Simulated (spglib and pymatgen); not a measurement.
Sc$_{3}$(NiGe)$_{4}$: a form to analyse

Space group Immm (No. 71); a = 3.8921 Å, b = 6.5747 Å, c = 12.8506 Å, α = β = γ = 90.00°

| atom | site | symmetry | x | y | z |
|---|---|---|---|---|---|
| Sc | 4j | mm2 | 0.0000 | 0.5000 | 0.1268 |
| Sc | 2a | mmm | 0.0000 | 0.0000 | 0.0000 |
| Ni | 8l | m.. | 0.0000 | 0.3036 | 0.3221 |
| Ge | 4i | mm2 | 0.0000 | 0.0000 | 0.2190 |
| Ge | 4h | m2m | 0.0000 | 0.1956 | 0.5000 |

**Question.** Compute the powder pattern for neutron radiation (λ = 1.5401 Å).

**Answer.** Simulated powder pattern, neutron, λ = 1.5401 Å (kinematic, ideal powder, no thermal factors, coherent scattering alone; the 30 strongest lines at most, above 1 %, up to 2θ = 90°):

```csv
2θ (°),d (Å),I/Imax (%),hkl
36.41,2.465,100,(121)
37.53,2.394,30,(015)
38.80,2.318,83,(114)
41.64,2.167,25,(123)
42.08,2.145,16,(105)
42.14,2.142,21,(006)
46.49,1.951,44,(033)
46.62,1.946,56,(200)
49.75,1.831,23,(132)
50.77,1.796,35,(125)
55.87,1.644,15,(040)
61.32,1.510,26,(215)
64.49,1.443,15,(028)
64.64,1.440,21,(206)
67.96,1.378,49,(233)
70.12,1.340,18,(109)
71.42,1.319,11,(226)
75.65,1.256,19,(240)
77.57,1.229,28,(138)
78.05,1.223,13,(152)
79.72,1.201,29,(321)
80.13,1.196,13,(039)
81.20,1.183,27,(314)
82.27,1.171,13,(055)
83.05,1.162,53,(154)+(323)
83.25,1.159,22,(228)
86.98,1.119,23,(1 0 11)
88.87,1.100,11,(332)
89.29,1.096,12,(060)
89.65,1.092,16,(325)
```

The structure is the DFT-relaxed one (GGA, GGA+U or r2SCAN) of Materials Project entry mp-22490. By spglib and pymatgen, symprec 0.01 Å.
